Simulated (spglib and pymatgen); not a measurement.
Space group P-62c (No. 190); a = b = 7.0559 Å, c = 7.1033 Å, α = β = 90.00°, γ = 120.00°

```csv
atom,site,symmetry,x,y,z
Hf,6h,m..,0.0074,0.4006,0.2500
Co,4f,3..,0.6667,0.3333,0.0357
Co,2b,-6..,0.0000,0.0000,0.2500
Sn,6g,.2.,0.2679,0.2679,0.0000
```

Q: List all atoms of the conventional cell.

A: 18 atoms, in fractional coordinates:

| atom | x | y | z |
|---|---|---|---|
| Hf | 0.0074 | 0.4006 | 0.2500 |
| Hf | 0.3932 | 0.9926 | 0.2500 |
| Hf | 0.4006 | 0.0074 | 0.7500 |
| Hf | 0.5994 | 0.6068 | 0.2500 |
| Hf | 0.6068 | 0.5994 | 0.7500 |
| Hf | 0.9926 | 0.3932 | 0.7500 |
| Co | 0.3333 | 0.6667 | 0.5357 |
| Co | 0.3333 | 0.6667 | 0.9643 |
| Co | 0.6667 | 0.3333 | 0.0357 |
| Co | 0.6667 | 0.3333 | 0.4643 |
| Co | 0.0000 | 0.0000 | 0.2500 |
| Co | 0.0000 | 0.0000 | 0.7500 |
| Sn | 0.0000 | 0.7321 | 0.0000 |
| Sn | 0.0000 | 0.7321 | 0.5000 |
| Sn | 0.2679 | 0.2679 | 0.0000 |
| Sn | 0.2679 | 0.2679 | 0.5000 |
| Sn | 0.7321 | 0.0000 | 0.0000 |
| Sn | 0.7321 | 0.0000 | 0.5000 |

The structure is the DFT-relaxed one (GGA, GGA+U or r2SCAN) of Materials Project entry mp-22315. Analysis: spglib and pymatgen, 0.01 Å.
